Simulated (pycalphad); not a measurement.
An equivalent pycalphad script:

```python
from pycalphad import Database, equilibrium, calculate, variables as v
import numpy as np
db = Database('COST507.tdb')
comps = ['AL', 'FE', 'VA']
phases = ['AL13FE4', 'AL2FE', 'AL5FE2', 'AL5FE4', 'BCC_B2', 'FCC_A1', 'LIQUID']
eq = equilibrium(db, comps, phases, {v.X('FE'): 0.0236, v.T: np.arange(1850, 499, -50), v.P: 101325, v.N: 1}, output=['HM', 'SM'])
```

Source of the numbers: pycalphad with the COST 507 light-alloy database (1999); pressure 1 atm. The data set is of 1999 and partly superseded. Phase fractions are per mole of atoms. Diffusion is slow at the low end, where real alloys seldom reach equilibrium.

Results at three of the temperatures:

```
T = 1750.00 K, P = 101325 Pa, N = 1 mol of atoms
G = -107892 J/mol, H = 52875 J/mol, S = 91.87 J/(mol K)  (SER reference)
chemical potentials (J/mol): Al -105548, Fe -204899
phase             fraction      x(Al)      x(Fe)
LIQUID              1.0000     0.9764     0.0236
```

```
T = 1000.00 K, P = 101325 Pa, N = 1 mol of atoms
G = -45083 J/mol, H = 28375 J/mol, S = 73.46 J/(mol K)  (SER reference)
chemical potentials (J/mol): Al -42838, Fe -137954
phase             fraction      x(Al)      x(Fe)
LIQUID              0.9702     0.9830     0.0170
AL13FE4             0.0298     0.7620     0.2380
```

```
T = 850.00 K, P = 101325 Pa, N = 1 mol of atoms
G = -35384 J/mol, H = 12542 J/mol, S = 56.38 J/(mol K)  (SER reference)
chemical potentials (J/mol): Al -32971, Fe -135218
phase             fraction      x(Al)      x(Fe)
FCC_A1              0.9007     0.9999   9.34e-05
AL13FE4             0.0993     0.7632     0.2368
```

Changes of the phase set, refined by bisection:

| T (K) | phases above | phases below |
|---|---|---|
| 1043.0 | LIQUID | AL13FE4 + LIQUID |
| 927.1 | AL13FE4 + LIQUID | AL13FE4 + FCC_A1 |

Database names, with the compositions (at.%) that they take in these runs: AL13FE4: Al 76 Fe 24. FCC_A1 is fcc.
